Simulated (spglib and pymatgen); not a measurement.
Simulated powder pattern, Co Kα, λ = 1.79026 Å (kinematic, ideal powder, no thermal factors, no anomalous dispersion; the 14 strongest lines at most, above 1 %, up to 2θ = 90°):

```csv
2θ (°),I/Imax (%)
28.80,15
38.69,100
51.03,40
51.89,13
59.65,2.2
60.43,4.3
65.83,22
75.76,25
82.29,1.9
82.97,1.9
87.80,21
89.15,10
```

**Question.** To which candidate does the pattern belong?
A. HoGa3, P6₃/mmc (No. 194), a = b = 6.0756 Å, c = 9.3514 Å, α = β = 90.00°, γ = 120.00°
B. HoEr, P-6m2 (No. 187), a = b = 3.5629 Å, c = 5.7215 Å, α = β = 90.00°, γ = 120.00°
C. HoGa2, P6/mmm (No. 191), a = b = 4.1561 Å, c = 4.0917 Å, α = β = 90.00°, γ = 120.00°
D. HoHg, Pm-3m (No. 221), a = b = c = 3.6762 Å, α = β = γ = 90.00°

**Answer.** C, HoGa2, P6/mmm (No. 191), a = b = 4.1561 Å, c = 4.0917 Å, α = β = 90.00°, γ = 120.00°

Other candidates: HoEr, DFT-relaxed, Materials Project mp-1223785; HoGa3, DFT-relaxed, Materials Project mp-1188285; HoHg, DFT-relaxed, Materials Project mp-1092.

Coordinates from mp-1256 of the Materials Project (computed, not measured). Analysis: spglib and pymatgen, 0.01 Å.
